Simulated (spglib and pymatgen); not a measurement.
**Cs$_{3}$Cr$_{2}$Br$_{9}$: one structure**

Space group P6₃/mmc (No. 194); a = 7.6233 Å, b = 7.6233 Å, c = 19.0984 Å, α = 90.00°, β = 90.00°, γ = 120.00°

```
atom  site  symmetry       x       y       z
----  ----  --------  ------  ------  ------
Cs      4f       3m.  0.3333  0.6667  0.0725
Cs      2b      -6m2  0.0000  0.0000  0.2500
Cr      4f       3m.  0.6667  0.3333  0.1621
Br     12k       .m.  0.3540  0.1770  0.0926
Br      6h       mm2  0.5158  0.0317  0.2500
```

**Question.** Treat the ions as point charges Cs +1, Cr +3, Br -1: what are the Madelung potentials and the lattice sum per formula unit?

**Answer.** Ewald energy -116.99 eV per Cs3Cr2Br9 (-11288 kJ/mol). Potentials: Cs (4f) -7.73 V, Cs (2b) -6.53 V, Cr (4f) -20.79 V, Br (12k) 8.35 V, Br (6h) 12.39 V (zero of potential: the cell average). This is the point-charge term alone, without repulsion, polarisation or covalency.

Structure: Materials Project mp-23451, relaxed with DFT. By spglib and pymatgen, symprec 0.01 Å.
